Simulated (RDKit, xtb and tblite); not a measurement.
Torsional profile of SMILES CC(C)C[SiH3] (C4H12Si). Scanned: dihedral C1–C2–C4–Si5; all other coordinates were relaxed at GFN2-xTB.

Atom numbering (GFN2-xTB optimised geometry, Å):
```
17

C     -1.8534     0.3990     0.7013
C     -0.4975    -0.2219     0.3652
C     -0.6493    -1.2141    -0.7834
C      0.5168     0.8722     0.0256
Si     2.2935     0.2686    -0.2859
H     -2.2421     0.9451    -0.1565
H     -1.7645     1.0915     1.5361
H     -2.5732    -0.3710     0.9717
H     -0.1407    -0.7653     1.2480
H      0.2889    -1.7294    -0.9747
H     -0.9497    -0.6965    -1.6924
H     -1.4071    -1.9585    -0.5468
H      0.1583     1.4232    -0.8474
H      0.5348     1.5898     0.8499
H      2.6634    -0.7166     0.7334
H      3.1971     1.4189    -0.2044
H      2.4244    -0.3350    -1.6145
```

- GFN2-xTB (xtb and tblite)
- MMFF94 // GFN2-xTB (RDKit)

Energies in eV, each method relative to its own lowest point.

```tsv
φ / °	GFN2-xTB	MMFF94
-165	0.031	0.141
-150	0.088	0.244
-135	0.144	0.321
-120	0.163	0.330
-105	0.125	0.272
-90	0.061	0.180
-75	0.018	0.095
-60	0.012	0.053
-45	0.024	0.123
-30	0.075	0.219
-15	0.137	0.301
0	0.163	0.334
15	0.135	0.301
30	0.077	0.218
45	0.024	0.123
60	0.000	0.042
75	0.009	0.000
90	0.040	0.025
105	0.080	0.073
120	0.096	0.093
135	0.073	0.067
150	0.034	0.019
165	0.006	0.005
180	0.001	0.054
```

Root-mean-square difference from the MMFF94 profile, itself a level with limits, after the best constant shift (eV): GFN2-xTB 0.070.

MMFF94 has few fitted parameters for silicon.
